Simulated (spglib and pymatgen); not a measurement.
**Ce₂CoSi₃ structure problem**

A powder of Ce2CoSi3 is hexagonal.

Simulated powder pattern, Fe Kα, λ = 1.93735 Å (kinematic, ideal powder, no thermal factors, no anomalous dispersion; the 18 strongest lines at most, above 1 %, up to 2θ = 90°):

| 2θ (°) | I/Imax (%) |
|---|---|
| 16.01 | 1.6 |
| 26.54 | 6.3 |
| 27.92 | 1.3 |
| 32.35 | 33 |
| 38.90 | 1.2 |
| 42.32 | 100 |
| 54.65 | 12 |
| 57.70 | 30 |
| 64.59 | 4.1 |
| 64.95 | 9.8 |
| 67.72 | 4.4 |
| 74.11 | 20 |
| 83.52 | 22 |

### Question
What lattice and cell parameters give these lines?

### Answer
Centring P, a = 8.0304 Å, b = 8.0304 Å, c = 4.2204 Å, α = 90.00°, β = 90.00°, γ = 120.00°. Lines: 16.01° (1 0 -1 0), 26.54° (0001), 27.92° (1 1 -2 0), 32.35° (2 0 -2 0), 38.90° (1 1 -2 1), 42.32° (2 0 -2 1), 54.65° (0002), 57.70° (2 2 -4 0), 64.59° (2 2 -4 1), 64.95° (2 0 -2 2), 67.72° (4 0 -4 0), 74.11° (4 0 -4 1), 83.52° (2 2 -4 2). The structure behind the pattern has space group P6/mmm (No. 191); the lines alone need not fix it.

The structure is the DFT-relaxed one (GGA, GGA+U or r2SCAN) of Materials Project entry mp-20355. Worked out with spglib and pymatgen to 0.01 Å.
